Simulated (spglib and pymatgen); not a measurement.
Dy2O3: cubic, a = 10.5944 Å, b = 10.5944 Å, c = 10.5944 Å, α = 90.00°, β = 90.00°, γ = 90.00°.

Compute d for (311) and (011) and their interplanar angle.

d(311) = 3.194 Å, d(011) = 7.491 Å, angle between normals 64.8°; both lie in the zone [0 -1 1].

Compute d for (-2 3 1) and (3 -1 0) and their interplanar angle.

d(-2 3 1) = 2.831 Å, d(3 -1 0) = 3.350 Å, angle between normals 139.5°; both lie in the zone [1 3 -7].

Compute d for (0 2 -1) and (0 -1 1) and their interplanar angle.

d(0 2 -1) = 4.738 Å, d(0 -1 1) = 7.491 Å, angle between normals 161.6°; both lie in the zone [100].

Coordinates from mp-2345 of the Materials Project (computed, not measured). By spglib and pymatgen, symprec 0.01 Å.
